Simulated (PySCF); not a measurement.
Gas-phase reaction: N₂ + H₂ ⇌ 2 NH

Energies from PySCF (xtb for GFN2), thermal terms from the rigid-rotor harmonic-oscillator model, ideal gas at 1 bar. The comparison is the NASA 1993 polynomial table, which mixes measured and estimated data. † marks an energy on the PBE0/def2-TZVP geometry and frequencies; other levels use their own. CCSD(T) freezes the core. 6-31G* has spherical d functions here. Open shells (unrestricted): NH (multiplicity 3); the rest are closed-shell singlets. GFN2 has no spin-polarisation term. CCSD(T) isn't extrapolated to the basis-set limit; its ΔH°(298 K) is 684.5 kJ in def2-SVP and 692.0 kJ in def2-TZVPP. The harmonic model lacks anharmonicity and excited electronic states, which grow with temperature; levels with a mode under 35 cm⁻¹ are left out. The table's entry may be an old estimate for NH (not checked at source).

```
level               ΔH°(298 K), kJ  minus table  ΔG°(600 K), kJ
------------------  --------------  -----------  --------------
table                        714.1            -           690.0
CCSD(T)/def2-SVP†            684.5        -29.6           660.3
GFN2-xTB                     903.1        189.0           879.8
HF/6-31G*                    398.2       -315.9           374.0
PBE0/def2-QZVP†              665.7        -48.4           641.5
r2SCAN/def2-TZVP†            669.0        -45.1           644.9
ωB97X-V/def2-TZVP†           707.5         -6.6           683.4
```
